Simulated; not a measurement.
Starting geometry of a relaxation: In(Me)3(NH3), start shape: trigonal monopyramidal, N at the apex.

```xyz
17

In     0.0003     0.0001    -0.6513
C     -1.1169    -1.9348    -0.6513
H     -1.0562    -2.4112    -1.6274
H     -2.1675    -1.7729    -0.4166
H     -0.7033    -2.6188     0.0876
C     -1.1161     1.9337    -0.6513
H     -0.8043     2.5643    -1.4829
H     -0.9447     2.4786     0.2760
H     -2.1862     1.7533    -0.7442
C      2.2340     0.0001    -0.6513
H      2.6155    -0.0039    -1.6708
H      2.6207    -0.8795    -0.1391
H      2.6200     0.8845    -0.1499
N      0.0003     0.0001     1.8509
H     -0.7955    -0.5147     2.2132
H     -0.0476     0.9509     2.2022
H      0.8475    -0.4299     2.2062
```
Charge 0, spin multiplicity 1.

**Question.** Does this structure survive relaxation with PBE0/def2-TZVP with def2 ECPs, restricted, and what comes out?

**Answer.** After 32 energy evaluations the energy has fallen by 13.54 kJ/mol and the intended bonds are there, in a shape that is trigonal monopyramidal, N at the apex. The end point (C3v): minimum.

Final geometry:
```xyz
17

In     0.0148     0.0029    -0.4456
C     -1.0852    -1.8575    -0.7296
H     -1.1859    -2.0827    -1.7943
H     -2.0935    -1.7933    -0.3125
H     -0.5696    -2.7016    -0.2645
C     -1.0352     1.8959    -0.7031
H     -1.1307     2.1381    -1.7645
H     -0.4967     2.7195    -0.2273
H     -2.0444     1.8531    -0.2856
C      2.1885    -0.0249    -0.6084
H      2.4927    -0.0194    -1.6581
H      2.6122    -0.9222    -0.1501
H      2.6359     0.8523    -0.1340
N     -0.0667    -0.0133     1.9989
H     -0.5685    -0.8258     2.3378
H     -0.5352     0.8139     2.3499
H      0.8675    -0.0352     2.3910
```

Bonds are judged by distance (1.2 times the sum of covalent radii, 1.32 for bridging hydrogen, 1.5 where pieces are held stiffly; atoms across a flat four-ring of two O, N, S or halogen bridges, and doubly bridged s-block atoms, are not joined).
